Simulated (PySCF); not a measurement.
Gas-phase reaction: SnH2F2 + SnCl2 ⇌ 2 F + 2 SnHCl

Method: PySCF energies plus ideal-gas RRHO corrections (1 bar). † marks an energy on the PBE0/def2-TZVP geometry and frequencies. CCSD(T) freezes the core. Open shells (unrestricted): F (multiplicity 2); the rest are closed-shell singlets. Spin-orbit splitting is ignored; it lowers the true energy and changes the entropy of F. Sn: scalar-relativistic def2 core potential, no spin-orbit coupling. SnH2F2, SnHCl: computed as isolated molecules; such fragments, hydroxides, amides, oligomers or adducts are transient or little studied in the gas. CCSD(T) isn't extrapolated to the basis-set limit.

CCSD(T)/def2-SVP† gives ΔH°(298 K) = 808 kJ.

What do HF/def2-TZVP†, PBE0/def2-SVP†, ωB97X-V/def2-TZVP† give?

HF/def2-TZVP†: 609 kJ; PBE0/def2-SVP†: 833 kJ; ωB97X-V/def2-TZVP†: 892 kJ. For scale, ΔH°(298 K) is 808 kJ at this level, 882 kJ at ωB97M-V/def2-TZVP†, and runs from 609 to 1058 kJ over the 18 levels computed.
